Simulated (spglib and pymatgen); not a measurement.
Simulated powder pattern, Co Kα, λ = 1.79026 Å (kinematic, ideal powder, no thermal factors, no anomalous dispersion; the 14 strongest lines at most, above 1 %, up to 2θ = 90°):

```csv
2θ (°),I/Imax (%)
17.61,5.8
35.65,12
35.69,30
36.82,24
45.03,100
51.33,9.4
54.66,8.7
64.11,27
67.01,8.8
75.57,8.8
75.59,3.5
76.21,11
81.76,18
89.14,14
```

**Question.** To which candidate does the pattern belong?
A. NbMoS4, Pm (No. 6), a = 5.7031 Å, b = 3.2861 Å, c = 6.5376 Å, α = γ = 90.00°, β = 107.12°
B. NbVB4, P6/mmm (No. 191), a = b = 3.0551 Å, c = 6.3630 Å, α = β = 90.00°, γ = 120.00°
C. Nb5(SeS)2, C2/m (No. 12), a = 13.7900 Å, b = 3.4045 Å, c = 9.5815 Å, α = γ = 90.00°, β = 133.02°
D. Nb2BS, P6₃/mmc (No. 194), a = b = 3.3730 Å, c = 11.6978 Å, α = β = 90.00°, γ = 120.00°

**Answer.** D, Nb2BS, P6₃/mmc (No. 194), a = b = 3.3730 Å, c = 11.6978 Å, α = β = 90.00°, γ = 120.00°

Other candidates: Nb5(SeS)2, DFT-relaxed, Materials Project mp-1220382; NbVB4, DFT-relaxed, Materials Project mp-1220351; NbMoS4, DFT-relaxed, Materials Project mp-1220404.

The structure is the DFT-relaxed one (GGA, GGA+U or r2SCAN) of Materials Project entry mp-2647093. Worked out with spglib and pymatgen to 0.01 Å.
